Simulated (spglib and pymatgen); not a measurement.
An unreduced description of a crystal follows.

```
CELL_PARAMETERS angstrom
      6.25503    10.83403    -3.96156
     -6.25503    10.83403     0.00000
     -6.25503    10.83403     3.96156
ATOMIC_POSITIONS crystal
  Er 0.09196 0.06973 0.00702
  Er 0.90716 0.06973 0.82222
  Er 0.24049 0.75453 0.65555
  Er 0.57382 0.75453 0.98889
  Er 0.72236 0.62413 0.63742
  P  0.53496 0.49893 0.95002
  P  0.27936 0.38233 0.69442
  P  0.90716 0.38233 0.32222
  P  0.07736 0.39213 0.99242
  P  0.38516 0.46873 0.30022
  P  0.72376 0.93793 0.13882
  P  0.90716 0.93793 0.32222
  P  0.73696 0.90273 0.65202
  P  0.59936 0.39213 0.51442
  P  0.09056 0.38773 0.50562
  P  0.42916 0.90273 0.34422
  P  0.21496 0.46873 0.13002
  Ru 0.39836 0.63713 0.31342
  Ru 0.90716 0.75453 0.32222
  Ru 0.18996 0.68893 0.10502
  Ru 0.27216 0.01573 0.18722
  Ru 0.90716 0.19983 0.32222
  Ru 0.62436 0.53733 0.53942
  Ru 0.09136 0.76303 0.50642
  Ru 0.72296 0.31563 0.13802
  Ru 0.78096 0.01573 0.69602
  Ru 0.35246 0.86393 0.76752
  Ru 0.09986 0.18493 0.51492
  Ru 0.28406 0.18493 0.69912
  Ru 0.46186 0.19983 0.87692
  Ru 0.03336 0.63713 0.94842
  Ru 0.90716 0.53733 0.82222
  Ru 0.71446 0.76303 0.12952
  Ru 0.41596 0.11073 0.33102
  Ru 0.53026 0.31563 0.94532
  Ru 0.54216 0.11073 0.45722
```

Task: What is the symmetry of this crystal? Give space group, standard cell and sites.

Result: Hexagonal, point group -6m2, Pearson symbol hP36; the primitive cell holds 36 atoms. Sites, in one of the equivalent choices of origin:

Space group P-62m (No. 189); a = b = 12.510 Å, c = 3.962 Å, α = β = 90.00°, γ = 120.00°

```
atom  site  symmetry       x       y       z
----  ----  --------  ------  ------  ------
Er      3g       m2m  0.1848  0.1848  0.5000
Er      2c      -6..  0.3333  0.6667  0.0000
P       3f       m2m  0.0000  0.1834  0.0000
P       6k       m..  0.1702  0.4780  0.5000
P       3f       m2m  0.0000  0.6278  0.0000
Ru      3f       m2m  0.0000  0.4453  0.0000
Ru      3g       m2m  0.7172  0.7172  0.5000
Ru      6j       m..  0.1842  0.3769  0.0000
Ru      6k       m..  0.1262  0.6350  0.5000
Ru      1a      -62m  0.0000  0.0000  0.0000
```

The structure is the DFT-relaxed one (GGA, GGA+U or r2SCAN) of Materials Project entry mp-1200410. Analysis: spglib and pymatgen, 0.01 Å.
